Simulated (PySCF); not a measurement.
Gas-phase reaction: 2 Al(CH3)3 + 2 C3H3 (propargyl) ⇌ 2 Al + 3 C4H8 (isobutene)

Method: PySCF energies plus ideal-gas RRHO corrections (1 bar). † marks an energy on the PBE0/def2-TZVP geometry and frequencies; other levels use their own. 6-31G* has spherical d functions here. Open shells (unrestricted): C3H3 (propargyl) (multiplicity 2), Al (multiplicity 2); the rest are closed-shell singlets. Spin-orbit splitting is ignored; it lowers the true energy and changes the entropy of Al. Warning, spin contamination: C3H3 (propargyl) (HF/6-31G*, HF/def2-TZVP†).

HF/def2-TZVP† gives ΔH°(298 K) = 33 kJ.

**Question.** What do PBE0/def2-TZVP, HF/6-31G*, PBE0/def2-SVP† give?

**Answer.** PBE0/def2-TZVP: 28 kJ; HF/6-31G*: -6 kJ; PBE0/def2-SVP†: -6 kJ. For scale, ΔH°(298 K) is 33 kJ at this level, 48 kJ at ωB97M-V/def2-TZVP†, and runs from -91 to 105 kJ over the 18 levels computed.
